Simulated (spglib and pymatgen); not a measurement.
**YbBeF$_{4}$: one structure**

An unreduced description of a crystal follows.

```
YbBeF4
1.0
   -3.65368    -6.08865    -5.78362
   -1.53717     2.93290    -7.07804
    5.56463     3.72998     0.33708
Be F Yb
4 16 4
Direct
  0.33143   0.45085   0.47936
  0.70947   0.34793   0.35740
  0.33143   0.95085   0.65578
  0.70947   0.84793   0.53382
  0.84253   0.39946   0.32843
  0.19837   0.39932   0.18427
  0.67930   0.67023   0.56300
  0.62218   0.76717   0.89508
  0.13452   0.53802   0.46287
  0.41872   0.03161   0.19162
  0.13452   0.03802   0.27845
  0.19837   0.89932   0.68475
  0.41872   0.53161   0.11810
  0.90638   0.26076   0.73473
  0.84253   0.89946   0.82891
  0.90638   0.76076   0.55031
  0.36160   0.62855   0.45018
  0.36160   0.12855   0.74530
  0.62218   0.26717   0.82156
  0.67930   0.17023   0.26788
  0.83605   0.42891   0.97516
  0.20485   0.86987   0.03802
  0.20485   0.36987   0.84396
  0.83605   0.92891   0.16922
```

### Question
Determine the space group and list the independent atoms.

### Answer
Monoclinic, point group 2/m, Pearson symbol mP24; the primitive cell holds 24 atoms. Sites, in one of the equivalent choices of origin:

Space group P2₁/c (No. 14); a = 6.235 Å, b = 6.708 Å, c = 7.814 Å, α = 90.00°, β = 126.08°, γ = 90.00°

| atom | site | symmetry | x | y | z |
|---|---|---|---|---|---|
| Yb | 4e | 1 | 0.1844 | 0.8470 | 0.2795 |
| Be | 4e | 1 | 0.3110 | 0.3382 | 0.1985 |
| F | 4e | 1 | 0.1779 | 0.5002 | 0.2501 |
| F | 4e | 1 | 0.1141 | 0.1578 | 0.1114 |
| F | 4e | 1 | 0.3411 | 0.3976 | 0.0208 |
| F | 4e | 1 | 0.6017 | 0.2868 | 0.3822 |

The structure is the DFT-relaxed one (GGA, GGA+U or r2SCAN) of Materials Project entry mp-1205303. (spglib and pymatgen; tolerance 0.01 Å.)
